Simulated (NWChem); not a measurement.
Molecule: C3H3ClF2; SMILES FC1(F)C[C@H]1Cl

Results from NWChem. Structure relaxed at the PBE-D3(BJ)/def2-SVP level. Total energies of different functionals are on different scales.

```
level                                                               energy (Ha)  highest occupied level (eV)  orbital gap (eV)  dipole (D)
------------------------------------------------------------------  -----------  ---------------------------  ----------------  ----------
B3LYP/def2-SVP                                                        -775.5885                        -7.78              8.12        2.01
PBE/def2-SVP                                                          -775.0582                        -6.55              5.98        1.87
LRC-wPBEh/def2-SVP                                                    -775.1482                        -9.97             12.23        2.09
B97-2/def2-SVP                                                        -775.5192                        -7.86              8.25        2.09
BLYP/def2-SVP                                                         -775.4978                   (withheld)        (withheld)  (withheld)
LDA (Slater exchange, VWN5)/def2-SVP                                  -771.7818                        -6.67              5.91        1.92
TPSSh/def2-SVP                                                        -775.5989                        -7.31              7.30        2.05
LC-wPBE (HJS exchange hole, range parameter 0.4 per bohr)/def2-SVP    -775.2263                       -10.89             13.86        2.12
Hartree-Fock/def2-SVP                                                 -773.2806                       -11.56             16.23        2.46
```

Task: Some entries are withheld; supply them.

Result: 
- BLYP/def2-SVP, highest occupied level (eV): -6.37
- BLYP/def2-SVP, orbital gap (eV): 6.02
- BLYP/def2-SVP, dipole (D): 1.82
